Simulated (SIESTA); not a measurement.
SIESTA run on LiH (I4mm, 2 atoms in the cell): self-consistent single point.

Method of the run: GGA PBE, numerical atomic orbitals DZP, PseudoDojo PBE standard norm-conserving potentials (rewritten from UPF to PSML) (SIESTA).

The change in words: 1 x 1 x 1 supercell, one H atom moved by 0.02 angstrom along z. Reference geometry:
```
CELL_PARAMETERS angstrom
      0.00000     2.05020     2.05020
      2.05020     0.00000     2.05020
      2.05020     2.05020     0.00000
ATOMIC_POSITIONS crystal
  Li 0.00000 0.00000 0.00000
  H  0.50000 0.50000 0.50000
```

Reference input (self-consistent single point, DFT, GGA PBE, numerical atomic orbitals DZP, PseudoDojo PBE standard norm-conserving potentials (rewritten from UPF to PSML)): XC.functional = GGA; XC.authors = PBE; potentials = PseudoDojo PBE standard; PAO.BasisSize = DZP; PAO.EnergyShift = 0.005 Ry; MeshCutoff = 350 Ry; kgrid.MonkhorstPack = 10 10 10; OccupationFunction = FD; ElectronicTemperature = 0.05 eV; PAO.Polarization.NonPerturbative = true; MaxSCFIterations = 150; SCF.Mixer.Method = Broyden. This run's input differs from it in these lines:

```diff
@@ -19,3 +19,3 @@
      0.000000000    0.000000000    0.000000000  1
-     0.500000000    0.500000000    0.500000000  2
+     0.504878000    0.504878000    0.495122000  2
 %endblock AtomicCoordinatesAndAtomicSpecies
```

Log, with long lists cut:

```
        iscf     Eharris(eV)        E_KS(eV)     FreeEng(eV)     dDmax    Ef(eV) dHmax(eV)
   scf:    1     -209.387762     -212.498268     -212.498268  0.560242 -8.276567  1.860382
   scf:    2     -212.583973     -212.542385     -212.542385  0.024458 -8.501701  1.211255
   scf:    3     -212.599920     -212.575397     -212.575397  0.045187 -8.929562  0.058275
   scf:    4     -212.575444     -212.575422     -212.575422  0.002504 -8.942883  0.034691
   scf:    5     -212.575440     -212.575431     -212.575431  0.003392 -8.956938  0.011587
   [... 7 lines left out ...]
   scf:   13     -212.575432     -212.575432     -212.575432  0.000022 -8.964326  0.000035
   scf:   14     -212.575432     -212.575432     -212.575432  0.000016 -8.964323  0.000028
   scf:   15     -212.575432     -212.575432     -212.575432  0.000012 -8.964322  0.000022
   scf:   16     -212.575432     -212.575432     -212.575432  0.000009 -8.964321  0.000017
SCF Convergence by DM+H criterion
max |DM_out - DM_in|         :     0.0000094630
max |H_out - H_in|      (eV) :     0.0000170169
SCF cycle converged after 16 iterations

Using DM_out to compute the final energy and forces

siesta: E_KS(eV) =             -212.5754

siesta: E_KS - E_eggbox =      -212.5754

siesta: Atomic forces (eV/Ang):
     1   -0.000008   -0.000008    0.016215
     2    0.000008    0.000008   -0.016838
   Tot   -0.000000   -0.000000   -0.000622
   Max    0.016838
   Res    0.009543    sqrt( Sum f_i^2 / 3N )
   Max    0.016838    constrained

Stress tensor Voigt[x,y,z,yz,xz,xy] (kbar):       18.14       18.14       17.78       -0.20       -0.20       -0.20
(Free)E + p*V (eV/cell)     -212.7692
Target enthalpy (eV/cell)     -212.5754

siesta: Program's energy decomposition (eV):
siesta: FreeEng =      -212.575432

   [... lines left out ...]
siesta: Cell volume =         17.235294 Ang**3
siesta:         -18.01624934        -16.95713928  kBar
   [... lines left out ...]
               1s      2s      2s      2py     2pz     2px
   1  2.992   2.029  -0.627   0.437   0.384   0.384   0.384

Species: H
Atom  Qatom  Qorb
               1s      1s      2py     2pz     2px
   2  1.008   0.575   0.486  -0.018  -0.018  -0.018

mulliken: Qtot =        4.000

Mulliken Atomic Populations:
Atom #   charge [q] valence [e]  Species
     1     0.008185    2.991815  Li
     2    -0.008185    1.008185  H
 Total     0.000000
```

The run converged in 16 iterations. Against the reference run the free energy hardly moves (within 1 meV/atom), the pressure moves little (-1.82 to -1.80 GPa), the largest force goes from 0.000 to 0.017 eV/Å and the gap on the mesh stays at 3.092 eV.

The starting cell has typed, rounded lattice constants, without a prior relaxation at this level. Its lattice was rescaled by up to half a per cent. For this run, on top of that: 1 x 1 x 1 supercell, one H atom moved by 0.02 angstrom along z. Values carry the incompleteness of an atom-centred basis.
